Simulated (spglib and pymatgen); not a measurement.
Space group I-4 (No. 82); a = b = 11.6823 Å, c = 5.4366 Å, α = β = γ = 90.00°

```json
[
 {"atom": "Na", "site": "8g", "symmetry": "1", "x": "0.0893", "y": "0.6048", "z": "0.0069"},
 {"atom": "Na", "site": "2b", "symmetry": "-4..", "x": "0.0000", "y": "0.0000", "z": "0.5000"},
 {"atom": "Dy", "site": "8g", "symmetry": "1", "x": "0.1156", "y": "0.1828", "z": "0.0226"},
 {"atom": "Si", "site": "8g", "symmetry": "1", "x": "0.2468", "y": "0.1034", "z": "0.4893"},
 {"atom": "O", "site": "8g", "symmetry": "1", "x": "0.1127", "y": "0.3911", "z": "0.0131"},
 {"atom": "O", "site": "8g", "symmetry": "1", "x": "0.1873", "y": "0.0484", "z": "0.7355"},
 {"atom": "O", "site": "8g", "symmetry": "1", "x": "0.2056", "y": "0.0340", "z": "0.2417"},
 {"atom": "O", "site": "8g", "symmetry": "1", "x": "0.2031", "y": "0.2357", "z": "0.4353"},
 {"atom": "F", "site": "2a", "symmetry": "-4..", "x": "0.0000", "y": "0.0000", "z": "0.0000"}
]
```

### Question
State what symmetry allows for the dielectric, piezoelectric and elastic tensors.

### Answer
```
Item                                                                                              Value
------------------------  -----------------------------------------------------------------------------
Point group                                                                                          -4
Centre of inversion                                                                                  no
Chiral (Sohncke) group                                                                               no
Spontaneous polarisation                                                                      forbidden
Dielectric tensor                                                 2 independent; non-zero ε11, ε22, ε33
Piezoelectric tensor                          4 independent; non-zero d14, d15, d24, d25, d31, d32, d36
Elastic tensor            7 independent; non-zero C11, C12, C13, C16, C22, C23, C26, C33, C44, C55, C66
```

(Cartesian frame: a along x, b in the xy plane; Voigt indices.)

The structure is the DFT-relaxed one (GGA, GGA+U or r2SCAN) of Materials Project entry mp-1192543. By spglib and pymatgen, symprec 0.01 Å.
